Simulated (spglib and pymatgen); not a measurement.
Li(FeGe)$_{6}$: one structure

A powder of Li(FeGe)6 is hexagonal.

Simulated powder pattern, Cu Kα, λ = 1.54184 Å (kinematic, ideal powder, no thermal factors, no anomalous dispersion; the 18 strongest lines at most, above 1 %, up to 2θ = 90°):

| 2θ (°) | I/Imax (%) |
|---|---|
| 16.08 | 10 |
| 20.44 | 20 |
| 26.12 | 7.2 |
| 30.17 | 8.6 |
| 35.32 | 11 |
| 35.80 | 42 |
| 41.58 | 31 |
| 42.39 | 60 |
| 44.75 | 20 |
| 46.37 | 7.6 |
| 47.50 | 100 |
| 49.67 | 38 |
| 55.67 | 7.2 |
| 64.33 | 7.4 |
| 68.86 | 13 |
| 74.38 | 21 |
| 75.87 | 24 |
| 80.86 | 20 |

Question: Index the lines and give the lattice centring and cell parameters.

Answer: Centring P, a = b = 8.688 Å, c = 8.100 Å, α = β = 90.00°, γ = 120.00°. Lines: 16.08° (1 0 -1 1), 20.44° (1 1 -2 0), 26.12° (2 0 -2 1), 30.17° (1 1 -2 2), 35.32° (1 0 -1 3), 35.80° (3 0 -3 0), 41.58° (2 2 -4 0), 42.39° (3 0 -3 2), 44.75° (0004), 46.37° (2 1 -3 3), 47.50° (2 2 -4 2), 49.67° (1 1 -2 4), 55.67° (3 1 -4 3), 64.33° (3 3 -6 0), 68.86° (3 3 -6 2), 74.38° (4 1 -5 4), 75.87° (6 0 -6 0), 80.86° (3 0 -3 6). The structure behind the pattern has space group P6/mmm (No. 191); the lines alone need not fix it.

Coordinates from mp-652399 of the Materials Project (computed, not measured). Analysis: spglib and pymatgen, 0.01 Å.
